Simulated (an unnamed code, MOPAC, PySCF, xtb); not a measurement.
Dimer: CH4 (SMILES C) (first 5 atoms) with C3H8O (SMILES CC(C)O); geometry from B3LYP-D3(BJ)/def2-TZVP, rigid monomers moved along the line of their centres of mass till H3···O9 is 2.98 Å.
(charge 0, multiplicity 1):
```xyz
17

C     -0.02375     0.08597     0.25668
H      0.55077     0.99697     0.42466
H     -0.02841    -0.51653     1.16366
H     -1.04657     0.35040    -0.01039
H      0.42698    -0.47678    -0.56030
C      1.26661     0.71946     4.58211
C      0.00624    -0.09736     4.83257
C     -1.25947     0.66106     4.47968
O     -0.00069    -1.29194     4.04006
H      1.27179     1.62339     5.19479
H      1.32725     1.00997     3.53187
H      2.16257     0.14492     4.83197
H     -0.03250    -0.37512     5.89493
H     -2.13621     0.03484     4.64606
H     -1.24266     0.95720     3.42945
H     -1.35109     1.55857     5.09335
H      0.81239    -1.77916     4.21131
```

Interaction energies are E(AB) − E(A) − E(B) at the monomers' geometry in the complex; basis-set methods are counterpoise corrected. Rows marked so take none.

Frozen-core correlation. Rows in 6-31G*, STO-3G carry no dispersion term and start afresh at each structure (6-31G* with six Cartesian d functions). The state that PM3 reach isn't checked.

Run with the unnamed code; MOPAC for PM3 (differences of heats of formation); PySCF for 6-31G* rows, STO-3G rows, the dispersion terms; xtb for the GFN methods. Each number belongs to the level named beside it.

| level | interaction energy (meV) |
|---|---|
| PM3 | -18.8 |
| GFN1-xTB | -47.0 |
| HF/STO-3G (no counterpoise) | -7.3 |
| HF/6-31G* | 0.7 |
| r2SCAN/def2-TZVPPD | -26.3 |
| r2SCAN-D3(BJ)/def2-TZVPPD | -44.8 |
| PBE0/def2-TZVPPD | -20.8 |
| PBE0-D3(BJ)/def2-TZVPPD | -53.1 |
| SCS-MP2/aug-cc-pVDZ | (withheld) |

Task: Fill in the missing entries.

Result: 
- SCS-MP2/aug-cc-pVDZ, interaction energy (meV): -29.5
